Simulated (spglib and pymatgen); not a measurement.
Here is the system:

```cif
data_Ce4Co6Si10
_chemical_formula_sum 'Ce4 Co6 Si10'
_space_group_name_H-M_alt 'P 1'
_space_group_IT_number 1
_cell_length_a 7.94072
_cell_length_b 7.94072
_cell_length_c 7.94072
_cell_angle_alpha 105.133
_cell_angle_beta 89.439
_cell_angle_gamma 138.482
loop_
_space_group_symop_operation_xyz
  'x, y, z'
loop_
_atom_site_label
_atom_site_type_symbol
_atom_site_fract_x
_atom_site_fract_y
_atom_site_fract_z
_atom_site_occupancy
Ce1 Ce 0.86818 0.26491 0.13309 1
Ce2 Ce 0.13182 0.73509 0.86691 1
Ce3 Ce 0.63182 0.76491 0.39673 1
Ce4 Ce 0.36818 0.23509 0.60327 1
Co1 Co 0.25000 0.25000 0.00000 1
Co2 Co 0.75000 0.75000 0.00000 1
Co3 Co 0.63650 0.11632 0.75282 1
Co4 Co 0.36350 0.88368 0.24718 1
Co5 Co 0.86350 0.61632 0.47982 1
Co6 Co 0.13650 0.38368 0.52018 1
Si1 Si 0.25000 0.75000 0.50000 1
Si2 Si 0.75000 0.25000 0.50000 1
Si3 Si 0.01570 0.25000 0.76570 1
Si4 Si 0.98430 0.75000 0.23430 1
Si5 Si 0.48430 0.25000 0.23430 1
Si6 Si 0.51570 0.75000 0.76570 1
Si7 Si 0.60448 0.35102 0.95550 1
Si8 Si 0.39552 0.64898 0.04450 1
Si9 Si 0.89552 0.85102 0.74654 1
Si10 Si 0.10448 0.14898 0.25346 1
```

Task: Determine the space group and list the independent atoms.

Result: Orthorhombic, point group mmm, Pearson symbol oI40; the primitive cell holds 20 atoms. Sites, in one of the equivalent choices of origin:

Space group Ibam (No. 72); a = 9.6534 Å, b = 11.2848 Å, c = 5.6290 Å, α = β = γ = 90.00°

```json
[
 {"atom": "Ce", "site": "8j", "symmetry": "..m", "x": "0.2649", "y": "0.1318", "z": "0.0000"},
 {"atom": "Co", "site": "4a", "symmetry": "222", "x": "0.0000", "y": "0.0000", "z": "0.2500"},
 {"atom": "Co", "site": "8j", "symmetry": "..m", "x": "0.1163", "y": "0.3635", "z": "0.0000"},
 {"atom": "Si", "site": "4b", "symmetry": "222", "x": "0.0000", "y": "0.5000", "z": "0.2500"},
 {"atom": "Si", "site": "8g", "symmetry": ".2.", "x": "0.0000", "y": "0.2343", "z": "0.2500"},
 {"atom": "Si", "site": "8j", "symmetry": "..m", "x": "0.3510", "y": "0.3955", "z": "0.0000"}
]
```

Coordinates from mp-1189037 of the Materials Project (computed, not measured). (spglib and pymatgen; tolerance 0.01 Å.)
